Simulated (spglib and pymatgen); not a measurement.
Tm₅Ir₂: one structure

Tm5Ir2: monoclinic, a = 15.4072 Å, b = 6.4446 Å, c = 7.1655 Å, α = 90.00°, β = 96.97°, γ = 90.00°.

Question: Compute d for (012) and (031) and their interplanar angle.

Answer: d(012) = 3.114 Å, d(031) = 2.056 Å, angle between normals 44.3°; both lie in the zone [-1 0 0].

Question: Give the spacings of the planes (3 2 -1) and (223) and the angle between them.

Answer: d(3 2 -1) = 2.601 Å, d(223) = 1.812 Å, angle between normals 70.6°; both lie in the zone [8 -11 2].

Question: Give the spacings of the planes (0 -1 1) and (0 -2 3) and the angle between them.

Answer: d(0 -1 1) = 4.776 Å, d(0 -2 3) = 1.910 Å, angle between normals 11.5°; both lie in the zone [-1 0 0].

Structure: Materials Project mp-1105081, relaxed with DFT. Analysis: spglib and pymatgen, 0.01 Å.
